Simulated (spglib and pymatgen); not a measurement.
An unreduced description of a crystal follows.

```
CELL_PARAMETERS angstrom
     -2.83220    -2.83220     5.62882
      5.66440    -5.66440     0.00000
      0.00000     5.66440     0.00000
ATOMIC_POSITIONS crystal
  Cu 0.59151 0.55902 0.41255
  Cu 0.09151 0.30902 0.41255
  Cu 0.09151 0.80902 0.41255
  Sb 0.59151 0.05902 0.41255
  Se 0.32419 0.65963 0.61377
  Se 0.32419 0.19109 0.67669
  Se 0.85883 0.92695 0.67987
  Se 0.85883 0.45841 0.67987
```

**Question.** What is the symmetry of this crystal? Give space group, standard cell and sites.

**Answer.** Tetragonal, point group -42m, Pearson symbol tI16; the primitive cell holds 8 atoms. Sites, in one of the equivalent choices of origin:

Space group I-42m (No. 121); a = b = 5.664 Å, c = 11.258 Å, α = β = γ = 90.00°

```
atom  site  symmetry       x       y       z
----  ----  --------  ------  ------  ------
Cu      4d      -4..  0.0000  0.5000  0.2500
Cu      2b      -42m  0.0000  0.0000  0.5000
Sb      2a      -42m  0.0000  0.0000  0.0000
Se      8i       ..m  0.2343  0.2343  0.3663
```

Structure: Materials Project mp-9814, relaxed with DFT. (spglib and pymatgen; tolerance 0.01 Å.)
